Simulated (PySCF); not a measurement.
Gas-phase reaction: 3 CF2 + CF4 = 2 C2F5

Energies from PySCF, thermal terms from the rigid-rotor harmonic-oscillator model, ideal gas at 1 bar. † marks an energy on the PBE0/def2-TZVP geometry and frequencies. MP2 and CCSD(T) freeze the core. Open shells (unrestricted): C2F5 (multiplicity 2); the rest are closed-shell singlets. C2F5: computed as isolated molecules; such fragments, hydroxides, amides, oligomers or adducts are transient or little studied in the gas. MP2 isn't extrapolated to the basis-set limit; its ΔH°(298 K) is -329.2 kJ in def2-SVP and -305.7 kJ in def2-TZVPP. CCSD(T) isn't extrapolated to the basis-set limit. The harmonic model lacks anharmonicity and excited electronic states, which grow with temperature; levels with a mode under 35 cm⁻¹ are left out. Internal rotation in C2F5 is treated as a harmonic vibration of one conformer, which makes the entropy rough.

ΔH° and ΔS° at 298 K: CCSD(T)/def2-SVP† -288 kJ, -302 J/K; HF/def2-TZVP† -304 kJ, -302 J/K; M06-2X/def2-TZVP† -307 kJ, -302 J/K; MP2/def2-SVP† -329 kJ, -302 J/K.

Q: With the heat capacities included, give log10 K (1 bar) at 600, 1000, 1200, 1800, 2000 K from CCSD(T)/def2-SVP†, HF/def2-TZVP†, M06-2X/def2-TZVP†, MP2/def2-SVP†.

A: 
```json
[
 {"T (K)": "600", "CCSD(T)/def2-SVP†": "9.4", "HF/def2-TZVP†": "10.8", "M06-2X/def2-TZVP†": "11.1", "MP2/def2-SVP†": "13.0"},
 {"T (K)": "1000", "CCSD(T)/def2-SVP†": "-0.3", "HF/def2-TZVP†": "0.6", "M06-2X/def2-TZVP†": "0.7", "MP2/def2-SVP†": "1.9"},
 {"T (K)": "1200", "CCSD(T)/def2-SVP†": "-2.6", "HF/def2-TZVP†": "-1.9", "M06-2X/def2-TZVP†": "-1.8", "MP2/def2-SVP†": "-0.8"},
 {"T (K)": "1800", "CCSD(T)/def2-SVP†": "-6.4", "HF/def2-TZVP†": "-5.9", "M06-2X/def2-TZVP†": "-5.8", "MP2/def2-SVP†": "-5.2"},
 {"T (K)": "2000", "CCSD(T)/def2-SVP†": "-7.1", "HF/def2-TZVP†": "-6.7", "M06-2X/def2-TZVP†": "-6.6", "MP2/def2-SVP†": "-6.0"}
]
```
